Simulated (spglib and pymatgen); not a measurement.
Here is the system:

```yaml
crystal:
  lattice:
    - [7.20923, 0.00000, 0.00000]
    - [0.00000, 7.20923, 0.00000]
    - [0.00000, 0.00000, 3.74007]
  atoms:
    - { symbol: Yb, position: [0.50000, 0.50000, 0.00000] }
    - { symbol: Yb, position: [0.00000, 0.00000, 0.50000] }
    - { symbol: Ni, position: [0.58936, 0.15408, 0.50000] }
    - { symbol: Ni, position: [0.41064, 0.84592, 0.50000] }
    - { symbol: Ni, position: [0.34592, 0.08936, 0.00000] }
    - { symbol: Ni, position: [0.65408, 0.91064, 0.00000] }
    - { symbol: Ni, position: [0.08936, 0.34592, 0.00000] }
    - { symbol: Ni, position: [0.91064, 0.65408, 0.00000] }
    - { symbol: Ni, position: [0.84592, 0.41064, 0.50000] }
    - { symbol: Ni, position: [0.15408, 0.58936, 0.50000] }
    - { symbol: As, position: [0.71739, 0.71739, 0.50000] }
    - { symbol: As, position: [0.28261, 0.28261, 0.50000] }
    - { symbol: As, position: [0.78261, 0.21739, 0.00000] }
    - { symbol: As, position: [0.21739, 0.78261, 0.00000] }
```

Task: Find the space group, the conventional cell and the occupied Wyckoff positions.

Result: Tetragonal, point group 4/mmm, Pearson symbol tP14; the primitive cell holds 14 atoms. Sites, in one of the equivalent choices of origin:

Space group P4₂/mnm (No. 136); a = b = 7.209 Å, c = 3.740 Å, α = β = γ = 90.00°

```tsv
atom	site	symmetry	x	y	z
Yb	2b	m.mm	0.0000	0.0000	0.5000
Ni	8i	m..	0.0894	0.3459	0.0000
As	4g	m.2m	0.2826	0.2826	0.5000
```

Structure: Materials Project mp-1104102, relaxed with DFT. Worked out with spglib and pymatgen to 0.01 Å.
